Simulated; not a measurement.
## FeS$_{2}$: one structure

```
CELL_PARAMETERS angstrom
      3.15322     0.00000     0.00000
     -1.57661     2.73077     0.00000
      0.00000     0.00000    13.35370
ATOMIC_POSITIONS crystal
  Fe 0.33333 0.66667 0.25000
  Fe 0.66667 0.33333 0.75000
  S  0.33333 0.66667 0.64804
  S  0.66667 0.33333 0.14804
  S  0.66667 0.33333 0.35196
  S  0.33333 0.66667 0.85196
```

Problem. Give the reciprocal lattice vectors (with 2π) and the volume of the Brillouin zone.

Solution. rows in 1/Å:
```
1.9926  1.1504  0.0000
0.0000  2.3009  0.0000
0.0000  0.0000  0.4705
```

Zone volume 2.157 Å⁻³.

Problem. How many irreducible k-points remain of a Γ-centred 8×8×2 mesh, with time reversal?

Solution. 20 of 128.

Relaxed structure: PBE, magnetic, in a state not proven the lowest, no dispersion term. This is a model phase: the elements were set into a structure type, and it need not exist. Worked out with spglib and pymatgen to 0.01 Å.
